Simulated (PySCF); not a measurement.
Precursor series Cd OCH3-Br. Gas-phase values, no solvent. One relaxed conformer stands for each flexible species; it need not be the lowest.

The HOMO–LUMO gap from two functionals at the same geometries (r2SCAN-D4/def2-SVP), both in PySCF: PBE-D3(BJ)/def2-TZVP and B3LYP-D3(BJ)/def2-TZVP. B3LYP has the VWN-RPA correlation part, as in Gaussian. 

```tsv
species	B3LYP-D3(BJ)/def2-TZVP (eV)
0 of 2 OCH3 replaced by Br ([Cd(OCH3)2])	5.14
1 of 2 OCH3 replaced by Br	5.01
2 of 2 OCH3 replaced by Br ([Cd(Br)2])	5.50
```

### Question
What does PBE-D3(BJ)/def2-TZVP give for each?

### Answer

- 0 of 2 OCH3 replaced by Br ([Cd(OCH3)2]): 3.29
- 1 of 2 OCH3 replaced by Br: 3.20
- 2 of 2 OCH3 replaced by Br ([Cd(Br)2]): 3.99
Over these rows, drawn at random from the members with no instability flagged (it was tested for open shells, ions and some series alone), PBE minus B3LYP-D3(BJ): mean -1.73 eV, from -1.85 eV to -1.52 eV.
